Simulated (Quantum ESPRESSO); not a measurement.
Quantum ESPRESSO 7.5, DFT, PBE, plane waves, SSSP 1.1.2 efficiency PBE: zinc-blende GaAs, atoms displaced (Ga8As8), 16 atoms. Basis and mesh were picked for this test and aren't claimed converged.

| Property | Value |
|---|---|
| cell | 7.99, 7.99, 7.99 Å; 60, 60, 60° |
| distance to the nearest atom | 2.16 to 2.47 Å |
| task | scf |
| k mesh | 2×2×2 |
| ecutwfc | 45 Ry |
| ecutrho | 360 Ry |
| occupations | smearing |
| smearing | gaussian |
| degauss | 0.005 Ry |
| conv_thr | 1.6e-08 Ry |
| tprnfor | true |
| tstress | false |
| k-point pools (-nk) | 8 |
| diagonalization | david (default) |
| k-points computed | 8 |
| bands | 86 |
| electrons | 144 |
| G-vectors of the density | 280737 |
| FFT grid | 96×96×96 |

Settings of this run: mixing_mode = TF, mixing_beta = 0.7, mixing_ndim = 8; 8 ranks.

| SCF iteration | band solver's avg # of iterations (first pass) | estimated scf accuracy (Ry) |
|---|---|---|
| 1 | 2.5 | 0.48854195 |
| 2 | 1.9 | 0.10742275 |
| 3 | 8.0 | 0.01891615 |
| 4 | 9.5 | 0.00279116 |
| 5 | 10.6 | 0.00057460 |
| 6 | 6.1 | 0.00020830 |
| 7 | 4.8 | 0.00009520 |
| 8 | 6.1 | 0.00011499 |
| 9 | 1.1 | 0.00005553 |
| 10 | 5.0 | 0.00007978 |
| 11 | 1.0 | 0.00006343 |
| 12 | 1.1 | 0.00001586 |
| 13 | 5.0 | 0.00001780 |
| 14 | 1.1 | 0.00001724 |
| 15 | 1.0 | 0.00001657 |
| 16 | 1.0 | 0.00000566 |
| 17 | 5.0 | 0.00000210 |
| 18 | 3.6 | 0.00000169 |
| 19 | 1.8 | 0.00000070 |
| 20 | 5.4 | 0.00000004 |
| 21 | 10.5 | 0.00000005 |
| 22 | 1.0 | 0.00000005 |
| 23 | 6.0 | 0.00000032 |
| 24 | 1.0 | 0.00000027 |
| 25 | 1.6 | 0.00000022 |
| 26 | 1.1 | 0.00000022 |
| 27 | 1.0 | 0.00000019 |
| 28 | 2.4 | 0.00000014 |
| 29 | 5.0 | 4.6E-09 |

It converged after 29 SCF iterations.

The cycle is slow. Which setting should be changed?

One answer among several that fit: mixing_mode = plain (default) (14 SCF iterations) or mixing_beta = 1 (16 SCF iterations) or mixing_mode = local-TF (16 SCF iterations), all else kept. The other changes of this size gave: mixing_beta = 0.2 (29); mixing_beta = 0.4 (29); mixing_beta = 0.1 (58). The first change moves the result by: energy equal as printed, forces (largest component) 1.5 meV/Å. Counts are of single runs.
